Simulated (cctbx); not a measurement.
**Occupancies in CdH4N2O6**

Cell a = 8.8090 Å, b = 9.5050 Å, c = 8.2950 Å, α = 90.00°, β = 113.50°, γ = 90.00°; space group P2_1/c (no. 14); nominal formula CdH4N2O6.

The data are simulated with cctbx, not measured: Mo Kα, λ = 0.71073 Å, to d = 0.75 Å, 80 % of the full sphere, strongest reflection 20000 counts, noise from counting, a 1.5 % proportional error and a noise floor of 2 counts (s.d.); no absorption.

With every site full:

```text
Rint 0.019, 1573 unique reflections to 0.75 A
cycle     R1     wR2    GooF  max shift (A)
   1  0.1244  0.2768  11.898   0.01350
  12  0.0116  0.0259   1.112   0.00082
final R1 0.0116 wR2 0.0259 GooF 1.111  parameters 97  data/parameter 16.2
atom        x        y        z      Ueq    occ   su(xyz)  su(Uiso or U11)
Cd1    0.68230  0.60890  0.65130   0.0160  1.000  0.00001  0.0001
O1     0.83572  0.55699  0.06360   0.0203  1.000  0.00014  0.0005
O2     0.14148  0.94590  0.14307   0.0188  1.000  0.00014  0.0005
O3     0.91061  0.90831  0.22885   0.0238  1.000  0.00015  0.0005
O4     0.32369  0.59986  0.19897   0.0307  1.000  0.00017  0.0007
O5     0.48686  0.80999  0.18087   0.0107  1.000  0.00011  0.0004
O6     0.63136  0.60101  0.39637   0.0223  1.000  0.00015  0.0006
N2     0.94673  0.51505  0.25276   0.0453  1.000  0.00024  0.0008
N3     0.49342  0.64827  0.22314   0.0101  1.000  0.00014  0.0005
H1     0.24471  0.01485  0.13443   0.0386  1.000  0.00296  0.0059
H2     0.77300  0.01214  0.46841   0.0334  1.000  0.00292  0.0056
H3    -0.00305  0.64426  0.32039   0.0325  1.000  0.00291  0.0056
H4     0.53383  0.57474  0.09974   0.0322  1.000  0.00284  0.0056
difference map: max 0.43 min -0.34 rms 0.06
Q1    0.4524  0.6422  0.2405    4    0.44  0.44 A from N3
Q2    0.4782  0.1633  0.2852    4    0.31  0.32 A from N3
Q3    0.3234  0.2151  0.6312    4    0.22  1.79 A from O5
Q4    0.2142  0.5271  0.4363    4    0.19  1.61 A from H1
Q5    0.3562  0.0061  0.5561    4    0.19  1.09 A from H2
Q6    0.3187  0.2160  0.0018    4    0.19  1.34 A from O6
```

With the occupancies of the suspect sites free, each still typed as its main element:

```text
Rint 0.019, 1573 unique reflections to 0.75 A
cycle     R1     wR2    GooF  max shift (A)
   1  0.1303  0.2989  12.854   0.00380
  20  0.0102  0.0224   0.962   0.00058
final R1 0.0102 wR2 0.0223 GooF 0.960  parameters 99  data/parameter 15.9
atom        x        y        z      Ueq    occ   su(xyz)  su(Uiso or U11)
Cd1    0.68230  0.60890  0.65131   0.0160  1.000  0.00001  0.0000
O1     0.83574  0.55702  0.06357   0.0204  1.000  0.00012  0.0004
O2     0.14149  0.94591  0.14303   0.0188  1.000  0.00012  0.0004
O3     0.91058  0.90831  0.22882   0.0238  1.000  0.00013  0.0005
O4     0.32361  0.59984  0.19896   0.0277  0.953  0.00015  0.0006
O5     0.48685  0.81000  0.18086   0.0108  1.000  0.00010  0.0004
O6     0.63140  0.60101  0.39639   0.0223  1.000  0.00013  0.0005
N2     0.94677  0.51508  0.25281   0.0452  1.000  0.00021  0.0007
N3     0.49339  0.64822  0.22319   0.0131  1.065  0.00012  0.0005
H1     0.24519  0.01544  0.13560   0.0424  1.000  0.00264  0.0054
H2     0.77257  0.01288  0.46740   0.0362  1.000  0.00258  0.0050
H3    -0.00228  0.64514  0.32012   0.0346  1.000  0.00256  0.0050
H4     0.53447  0.57381  0.09800   0.0335  1.000  0.00248  0.0049
su of occupancy O4: 0.005
su of occupancy N3: 0.005
difference map: max 0.21 min -0.24 rms 0.06
Q1    0.4428  0.6361  0.2390    4    0.22  0.52 A from N3
Q2    0.3245  0.2167  0.6317    4    0.21  1.78 A from O5
Q3    0.1847  0.6395  0.8673    4    0.19  1.75 A from H2
Q4    0.3723  0.6312  0.4575    4    0.19  1.81 A from O5
Q5    0.3192  0.2154  0.0007    4    0.19  1.34 A from O6
Q6    0.5041  0.9891  0.3420    4    0.18  1.07 A from H4
```

**Question.** What is the disorder?

X-rays count electrons. O4 refines to 0.953(0.005), or 7.6 electrons; the site truly holds 0.7 O and 0.3 N, 7.7 electrons, which is 0.962 of O; N3 refines to 1.065(0.005), or 7.5 electrons; the site truly holds 0.7 N and 0.3 O, 7.3 electrons, which is 1.043 of N. A value under 1 can't tell vacancies from a lighter guest, and one over 1 needs a heavier guest; chemistry or a second radiation must settle which. Occupancy correlates with U and the scale, and the two elements' form factors differ in shape, so the match is approximate.

Freeing them takes R1 from 0.0116 to 0.0102 and GooF from 1.11 to 0.96.

This is a model crystal, built by substitution and not relaxed, with assumed displacement parameters.

What the underlying runs cost (cctbx, CdH4N2O6), all on 1 thread of AMD EPYC 7R43 (Zen 3), shared host:

| run | wall time |
| --- | --- |
| refinement (altered settings) | 8.2 s |
| refinement | 13 s |

[Middle refinement cycles are left out of these outputs.]

[Logs are printed without paths, hosts, clocks, repeated set-up lines and the standing remarks that a program may print on its own settings, such as how far it seeks lower states.]
